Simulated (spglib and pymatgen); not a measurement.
# MgZn2(AsO4)2: a form to analyse

The cell below is in an arbitrary setting: basis, origin, orientation and order of atoms are not standard.

```
CELL_PARAMETERS angstrom
      7.77875    -8.65094     4.46013
      5.23606    -0.95640     7.29425
      0.70768     4.45556    14.54401
ATOMIC_POSITIONS crystal
  As 0.96184 0.07046 0.96185
  As 0.84862 0.68368 0.96185
  As 0.16458 0.05152 0.66459
  As 0.05136 0.66474 0.66459
  Mg 0.00660 0.36760 0.31322
  Mg 0.50660 0.36760 0.31322
  O  0.48731 0.48715 0.59745
  O  0.86707 0.34972 0.10653
  O  0.52589 0.24805 0.02899
  O  0.14276 0.99790 0.58635
  O  0.14613 0.38548 0.51991
  O  0.78045 0.25116 0.51991
  O  0.41885 0.85509 0.02899
  O  0.81157 0.64083 0.48993
  O  0.09650 0.01124 0.04009
  O  0.95815 0.83785 0.13651
  O  0.87044 0.73730 0.04009
  O  0.59435 0.88011 0.59745
  O  0.20163 0.09437 0.13651
  O  0.91670 0.72396 0.58635
  O  0.23275 0.48404 0.10653
  O  0.05505 0.89735 0.48993
  Zn 0.38571 0.85852 0.33148
  Zn 0.62749 0.87668 0.29496
  Zn 0.84919 0.15498 0.29496
  Zn 0.16401 0.58022 0.33148
```

Q: Reduce this cell to its standard setting and name the space group.

A: Monoclinic, point group 2/m, Pearson symbol mP26; the primitive cell holds 26 atoms. Sites, in one of the equivalent choices of origin:

Space group P2₁/c (No. 14); a = 5.3527 Å, b = 8.5851 Å, c = 9.0298 Å, α = γ = 90.00°, β = 119.76°

```json
[
 {"atom": "Mg", "site": "2a", "symmetry": "-1", "x": "0.0000", "y": "0.0000", "z": "0.0000"},
 {"atom": "Zn", "site": "4e", "symmetry": "1", "x": "0.0183", "y": "0.3609", "z": "0.1117"},
 {"atom": "As", "site": "4e", "symmetry": "1", "x": "0.6486", "y": "0.1934", "z": "0.1933"},
 {"atom": "O", "site": "4e", "symmetry": "1", "x": "0.7269", "y": "0.1370", "z": "0.0396"},
 {"atom": "O", "site": "4e", "symmetry": "1", "x": "0.2067", "y": "0.5672", "z": "0.1359"},
 {"atom": "O", "site": "4e", "symmetry": "1", "x": "0.1767", "y": "0.8717", "z": "0.2451"},
 {"atom": "O", "site": "4e", "symmetry": "1", "x": "0.2842", "y": "0.1965", "z": "0.1155"}
]
```

Coordinates from mp-1210656 of the Materials Project (computed, not measured). Worked out with spglib and pymatgen to 0.01 Å.
